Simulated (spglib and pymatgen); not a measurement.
Space group Pm-3m (No. 221); a = b = c = 4.007 Å, α = β = γ = 90.00°

```csv
atom,site,symmetry,x,y,z
Ag,1a,m-3m,0.0000,0.0000,0.0000
Pt,3c,4/mm.m,0.0000,0.5000,0.5000
```

What layers does a cut along (110) meet, and what is the surface unit cell?

Surface mesh 4.007 Å × 5.667 Å, angle 90.0°, area 22.70 Å². The stacking repeats (up to a lateral shift) every 2.833 Å. Layers (atoms within 0.1 Å grouped), per mesh:

```csv
layer,height (Å),atoms,gap to next (Å)
1,0.00,Pt2,1.42
2,1.42,Ag Pt,1.42
```

Coordinates from mp-30353 of the Materials Project (computed, not measured). By spglib and pymatgen, symprec 0.01 Å.
